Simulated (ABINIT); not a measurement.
**ABINIT run on ZrCu₅ (P1, 6 atoms in the cell): self-consistent single point**

Method of the run: LDA (PW92), PAW (JTH v2.0 LDA PAW) (plane waves; ABINIT).

Input as run:

```
# ZrCu5, JTH v2.0 LDA PAW
pp_dirpath "./"
pseudos "Zr.LDA_PW-JTH.xml, Cu.LDA_PW-JTH.xml"
acell 4.8246532076 4.8246532076 4.8246532076 Angstrom
rprim
         0.0000000000    0.7071067812    0.7071067812
         0.7071067812    0.0000000000    0.7071067812
         0.7071067812    0.7071067812    0.0000000000
natom 6
ntypat 2
znucl 40 29
typat 1 2 2 2 2 2
xcart
         6.7719884674    3.4401132778    3.4664265244
         5.1138309010    5.0893155386    5.0875756507
         4.3505932305    2.4465894967    4.2519108798
         2.5733625089    2.6488599998    2.6070822197
         2.6390279271    4.2220905650    4.2340241494
         4.1377810534    4.3280736220    2.5280196644
      Angstrom
ecut 30
pawecutdg 60
pawxcdev 0
occopt 7
tsmear 0.05 eV
nband 67
kptopt 1
ngkpt 4 4 4
nshiftk 1
shiftk 0 0 0
nstep 80
toldfe 1.0e-09
prtwf 0
prtden 0
enunit 2
```

Output (repeated stretches shortened):

```
 Symmetries : space group P1 (#  1); Bravais aP (primitive triclinic)

 -outvars: echo values of preprocessed input variables --------
            acell      9.1172732485E+00  9.1172732485E+00  9.1172732485E+00 Bohr
             ecut      3.00000000E+01 Hartree
           enunit           2
              ixc       -1012
         kptrlatt        4    0    0      0    4    0      0    0    4
          kptrlen      3.64690930E+01
            natom           6
            nband          67
            ngfft          48      48      48
          ngfftdg          64      64      64
             nkpt          36
            nstep          80
             nsym           1
           ntypat           2
           occopt           7
        pawecutdg      6.00000000E+01 Hartree
         pawxcdev           0
            rprim      0.0000000000E+00  7.0710678120E-01  7.0710678120E-01
                       7.0710678120E-01  0.0000000000E+00  7.0710678120E-01
                       7.0710678120E-01  7.0710678120E-01  0.0000000000E+00
          spgroup           1
           toldfe      1.00000000E-09 Hartree
           tsmear      1.83746627E-03 Hartree
            typat      1  2  2  2  2  2
           useylm           1
             xred      1.9720000000E-02  9.9636699999E-01  9.8865399998E-01
                       7.4204799999E-01  7.4923400000E-01  7.4974399998E-01
                       3.4411199999E-01  9.0221799999E-01  3.7303799999E-01
                       3.9316200000E-01  3.7103199998E-01  3.8327799999E-01
                       8.5255899999E-01  3.8852799999E-01  3.8503000000E-01
                       3.9839900001E-01  3.4262000000E-01  8.7025599999E-01
            znucl       40.00000   29.00000

== DATASET  1 ==================================================================

 Real(R)+Recip(G) space primitive vectors, cartesian coordinates (Bohr,Bohr^-1):
 R(1)=  0.0000000  6.4468857  6.4468857  G(1)= -0.0775568  0.0775568  0.0775568
 R(2)=  6.4468857  0.0000000  6.4468857  G(2)=  0.0775568 -0.0775568  0.0775568
 R(3)=  6.4468857  6.4468857  0.0000000  G(3)=  0.0775568  0.0775568 -0.0775568
 Unit cell volume ucvol=  5.3589526E+02 bohr^3
 Angles (23,13,12)=  6.00000000E+01  6.00000000E+01  6.00000000E+01 degrees

 Coarse grid specifications (used for wave-functions):

 getcut: wavevector=  0.0000  0.0000  0.0000  ngfft=  48  48  48
         ecut(hartree)=     30.000   => boxcut(ratio)=   2.13526

 Fine grid specifications (used for densities):

 getcut: wavevector=  0.0000  0.0000  0.0000  ngfft=  64  64  64
         ecut(hartree)=     60.000   => boxcut(ratio)=   2.01314

   2.10939420E+04                                ecore*ucvol(ha*bohr**3)

_setup2: Arith. and geom. avg. npw (full set) are    4198.422    4198.394

--- !BeginCycle
solver: {iscf: 17, nstep: 80, nline: 4, wfoptalg: 10, }
tolerances: {toldfe: 1.00E-09, }
...

     iter   Etot(hartree)      deltaE(h)  residm     nres2
 ETOT  1  -1025.0738640897    -1.025E+03 4.612E+01 1.290E+02
 ETOT  2  -1038.4016670747    -1.333E+01 1.415E-01 5.966E+01
 ETOT  3  -1038.2677647228     1.339E-01 6.836E-02 3.171E+01
 ETOT  4  -1038.2324745740     3.529E-02 6.897E-02 6.204E+00
 ETOT  5  -1038.2253186442     7.156E-03 9.667E-03 3.062E+00
 ETOT  6  -1038.2228465644     2.472E-03 6.154E-03 1.354E+00
   [... 8 lines left out ...]
 ETOT 15  -1038.2213481474     2.735E-07 3.383E-04 2.650E-05
 ETOT 16  -1038.2213482030    -5.563E-08 1.248E-04 7.417E-06
 ETOT 17  -1038.2213482152    -1.216E-08 2.405E-04 4.303E-06
 ETOT 18  -1038.2213482149     2.951E-10 8.634E-05 1.139E-06
 ETOT 19  -1038.2213482145     3.847E-10 1.619E-04 1.107E-07

 At SCF step   19, etot is converged :
  for the second time, diff in etot=  3.847E-10 < toldfe=  1.000E-09

 Cartesian components of stress tensor (hartree/bohr^3)
  sigma(1 1)=  2.59374857E-04  sigma(3 2)= -1.23033823E-05
  sigma(2 2)=  1.88624446E-04  sigma(3 1)=  4.07563354E-05
  sigma(3 3)=  1.78738444E-04  sigma(2 1)= -5.81051900E-05

 ----iterations are completed or convergence reached----

 reduced coordinates (array xred) for    6 atoms
       0.019720000000      0.996366999986      0.988653999982
       0.742047999990      0.749233999999      0.749743999984
       0.344111999985      0.902217999989      0.373037999994
       0.393161999999      0.371031999985      0.383277999993
       0.852558999990      0.388527999993      0.385029999996
       0.398399000009      0.342619999997      0.870255999986
 cartesian forces (eV/Angstrom) at end:
    1      0.12091025778960    -0.06166063866815    -0.57294256033015
    2     -0.10422825887933     0.13158181420000     0.07978979034674
    3     -0.52692567143626     1.12498691434553    -0.58053535438889
    4     -0.43537479839949    -1.27332174265425    -0.46292507043981
    5     -0.32529353564691     0.28184946408229     1.29537142583773
    6      1.27091200657238    -0.20343581130541     0.24124176897438
 frms,max,avg= 6.6100672E-01 1.2953714E+00   1.424E-03  2.288E-04 -3.708E-04 e/A
 length scales=  9.117273248512  9.117273248512  9.117273248512 bohr
              =  4.824653207600  4.824653207600  4.824653207600 angstroms
 Fermi (or HOMO) energy (hartree) =   0.31430   Average Vxc (hartree)=  -0.44690
 Eigenvalues (hartree) for nkpt=  36  k points:
 kpt#   1, nband= 67, wtk=  0.01563, kpt=  0.0000  0.0000  0.0000 (reduced coord)
  -3.80580   -3.80507   -3.80452   -3.80403   -3.79792   -2.25894   -2.25764   -2.25703
  -2.25612   -2.25569   -2.25527   -2.25383   -2.25312   -2.25255   -2.25152   -2.25142
  -2.25124   -2.24820   -2.24714   -2.24669   -1.48595   -0.68089   -0.68065   -0.68036
   [... 6 lines left out ...]
      occupation numbers for kpt#   1
   2.00000    2.00000    2.00000    2.00000    2.00000    2.00000    2.00000    2.00000
   2.00000    2.00000    2.00000    2.00000    2.00000    2.00000    2.00000    2.00000
   2.00000    2.00000    2.00000    2.00000    2.00000    2.00000    2.00000    2.00000
   [... 6 lines left out ...]
 prteigrs : prtvol=0 or 1, do not print more k-points.

 Fermi (or HOMO) energy (eV) =   8.55252   Average Vxc (eV)= -12.16066
 Eigenvalues (   eV  ) for nkpt=  36  k points:
 kpt#   1, nband= 67, wtk=  0.01563, kpt=  0.0000  0.0000  0.0000 (reduced coord)
-103.56104 -103.54130 -103.52632 -103.51303 -103.34669  -61.46885  -61.43358  -61.41686
 -61.39221  -61.38048  -61.36913  -61.32974  -61.31044  -61.29511  -61.26705  -61.26432
 -61.25933  -61.17673  -61.14767  -61.13564  -40.43473  -18.52804  -18.52156  -18.51367
   [... 6 lines left out ...]
 prteigrs : prtvol=0 or 1, do not print more k-points.

--- !EnergyTerms
comment             : Components of total free energy in Hartree
kinetic             :  6.72024542379488E+01
hartree             :  2.47082993963992E+02
xc                  : -2.05021861652915E+01
Ewald energy        : -6.09076542097953E+02
psp_core            :  3.93620611268703E+01
local_psp           : -6.13553063458921E+02
spherical_terms     : -1.48736734208986E+02
internal            : -1.03822101660234E+03
'-kT*entropy'       : -2.03294262957790E-04
total_energy        : -1.03822121989660E+03
total_energy_eV     : -2.82514361462039E+04
...

-Cartesian components of stress tensor (GPa)         [Pressure= -6.1464E+00 GPa]
- sigma(1 1)=  7.63107047E+00  sigma(3 2)= -3.61977944E-01
- sigma(2 2)=  5.54952187E+00  sigma(3 1)=  1.19909258E+00
- sigma(3 3)=  5.25866571E+00  sigma(2 1)= -1.70951342E+00

 Calculation completed.
```

The run converged in 19 iterations.

The starting cell comes from a database of computed structures (which also holds hypothetical and non-ambient phases and stackings), without a prior relaxation at this level. Its atoms were displaced at random from the sites of space group no. 216. Spin polarisation is off. With a pressure of about -6 GPa the cell is away from its equilibrium volume at this level. Forces in this geometry exceed 1 eV/Å.

Cost on one core of a shared machine: roughly 8 min.
